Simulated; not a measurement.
Cartesian coordinates (Å):
SMILES: B(=C=C)O
```xyz
7

C     -1.5747    -0.0544     0.6603
C     -0.2869    -0.1099     0.3672
B      1.0452    -0.1221     0.0549
O      2.3434    -0.2377    -0.2256
H     -2.1419    -0.9355     0.9939
H     -2.1605     0.8734     0.5895
H      2.7754     0.5861    -0.5140
```
Charge 0, multiplicity 1.

The numbers are results of frozen-core CCSD(T)/cc-pVTZ // PBE-D3(BJ)/def2-TZVP, not measurements. The restricted HF reference is unstable towards unrestricted orbitals.

* **HF energy**: -177.04165 Ha
* **MP2 correlation energy**: -0.63921 Ha

Problem. Estimate the CCSD correlation energy, the (T) correction, the total energy and the T1 diagnostic.

Solution. 
CCSD correlation energy: -0.65952 Ha
(T) correction: -0.03132 Ha
CCSD(T) total energy: -177.73249 Ha
T1 diagnostic: 0.015
